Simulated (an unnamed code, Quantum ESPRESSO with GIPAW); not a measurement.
# Working through the 19F shielding tensor of TlF

A GIPAW calculation (PBEsol, plane-wave PAW, Quantum ESPRESSO with GIPAW in a patched development version; no macroscopic shape term) gives this shielding tensor, in ppm and Cartesian axes, for one F site of TlF (atom 5; bound to Tl5; site symmetry m):

```
    140.79        7.96        0.00
     35.68      126.72        0.00
      0.00        0.00      114.67
```

The cell is the Pbcm form of a database entry, atoms relaxed, static and at 0 K, with no spin-orbit coupling beside its heavy atoms.

**Task.** Find the isotropic shielding, the principal values, span and skew, and the reduced anisotropy and asymmetry.

1. The isotropic value is a third of the trace: (140.79 + 126.72 + 114.67) / 3 = 127.4 ppm.

2. Line positions depend to first order on the symmetric part alone, (σ + σᵀ)/2. The antisymmetric part, at most 13.9 ppm here, drops out. Less the isotropic value, the symmetric part is

```
     13.40       21.82        0.00
     21.82       -0.67        0.00
      0.00        0.00      -12.72
```

3. For this traceless matrix D, let p = tr(D²)/6 = 215.7 and q = det(D)/2 = 3086. With φ = arccos(q / p^(3/2)) / 3 = 4.33°, the eigenvalues are 2√p cos(φ + 120°·m): 29.3, -12.7 and -16.6. So σ11 = 110.8, σ22 = 114.7 and σ33 = 156.7 ppm.

4. Span Ω = σ33 − σ11 = 45.9 ppm. Skew κ = 3(σ_iso − σ22)/Ω = 0.83.

5. In the Haeberlen order, zz is the value farthest from σ_iso (156.7), yy the nearest (114.7). The reduced anisotropy is σ_zz − σ_iso = 29.3 ppm and η = (σ_yy − σ_xx)/(σ_zz − σ_iso) = 0.13.

6. From the shielding alone, a static powder pattern of a rigid site is 45.9 ppm wide, with its peak 42.0 ppm from the most shielded edge; dipolar couplings among these abundant spins would blur it.

Measured cost of this study's runs, whether or not they are used above (PBEsol), on shared hosts:

| program | run | formula | atoms | k-mesh | cutoff | hardware | runs | wall time |
| --- | --- | --- | --- | --- | --- | --- | --- | --- |
| unnamed code | SCF and fields at the nuclei | TlF | 8 | 3×3×4 | 420 eV | 4 threads of Arm Neoverse V1 | 1 | 2.9 s |
| unnamed code | SCF and fields at the nuclei | TlF | 8 | 5×5×6 | 420 eV | 4 threads of Arm Neoverse V1 | 1 | 4.5 s |

Each time is that of one step. Some steps read the files of earlier runs, which need not all be listed here.

[Banner, clock, file and message-heading lines were taken out of the pw.x and gipaw.x logs.]

[Logs are printed without paths, hosts, clocks, repeated set-up lines and the standing remarks that a program may print on its own settings, such as how far it seeks lower states.]

[Hosts, paths, dates, database ids (printed as entryN), source tags and the programs' standing remarks are cut or masked in the printed files.]

[This study's Quantum ESPRESSO runs used a patched development version (8.0dev).]
